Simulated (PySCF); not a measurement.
Gas-phase reaction: 2 C2F5 ⇌ 3 CF2 + CF4

Method: PySCF energies plus ideal-gas RRHO corrections (1 bar). † marks an energy on the PBE0/def2-TZVP geometry and frequencies; other levels use their own. CCSD(T) freezes the core. 6-31G* has spherical d functions here. Open shells (unrestricted): C2F5 (multiplicity 2); the rest are closed-shell singlets. B3LYP is the form with VWN-RPA correlation. C2F5: computed as isolated molecules; such fragments, hydroxides, amides, oligomers or adducts are transient or little studied in the gas. CCSD(T) isn't extrapolated to the basis-set limit. The harmonic model lacks anharmonicity and excited electronic states, which grow with temperature; levels with a mode under 35 cm⁻¹ are left out. Internal rotation in C2F5 is treated as a harmonic vibration of one conformer, which makes the entropy rough.

```
level              ΔE electronic, kJ  ΔH°(298 K), kJ  ΔS°(298 K), J/K  ΔG°(1600 K), kJ
-----------------  -----------------  --------------  ---------------  ---------------
B3LYP/6-31G*                     349             327              298             -122
BLYP/def2-TZVP†                  271             248              302             -208
CCSD(T)/def2-SVP†                311             288              302             -168
HF/6-31G*                        354             329              306             -136
PBE0/def2-QZVP†                  372             349              302             -107
r2SCAN/def2-TZVP†                386             363              302              -93
```
ΔH° is lowest at BLYP/def2-TZVP† and highest at r2SCAN/def2-TZVP†. No reference value is set beside these.
